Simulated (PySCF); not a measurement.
PySCF input for CH₅NSe, SMILES C[Se]N, PBE0/pcSseg-1. Coordinates come from a PBE-D3(BJ)/def2-SVP optimisation. Other conformers were not sampled.

```python
import numpy as np
from pyscf import gto, scf, dft
from pyscf.prop.nmr import rks as nmr

mol = gto.M(
    atom='''
    Se    0.44769372    0.05222356    0.00000000
    C    -0.71760444   -1.53968620    0.00000000
    H    -1.34951957   -1.56611288   -0.90912826
    H    -1.34951957   -1.56611288    0.90912825
    H    -0.05160850   -2.42624627   -0.00000001
    N    -0.77394519    1.45557018   -0.00000000
    H    -1.37384802    1.41599853    0.83419043
    H    -1.37384801    1.41599853   -0.83419043
    ''',
    basis='pcSseg-1',
    charge=0,
    spin=0,
    max_memory=1600,
    verbose=3,
)
mf = dft.RKS(mol, xc='pbe0')
mf.grids.level = 3
mf.conv_tol = 1e-10
mf.max_cycle = 100
mf.kernel()
n = nmr.NMR(mf)
n.verbose = 2
n.max_cycle_cphf = 60
sigma = n.kernel()
print('atom   isotropic/ppm   span/ppm')
for i, s in enumerate(sigma):
    w = np.linalg.eigvalsh((s + s.T) / 2)
    print(f'{mol.atom_symbol(i):2s}{i + 1:3d} {w.mean():14.3f} {w[2] - w[0]:11.3f}')
```

Log of the run:

```
converged SCF energy = -2496.73311983788
atom   isotropic/ppm   span/ppm
Se  1       1184.811    1277.340
C   2        156.142      54.712
H   3         28.728      11.526
H   4         28.728      11.526
H   5         29.527      12.999
N   6        236.411      23.878
H   7         29.746      20.352
H   8         29.746      20.352
```

The calculation finished and met its thresholds.

Cost: about 18 core-seconds (a rough figure).
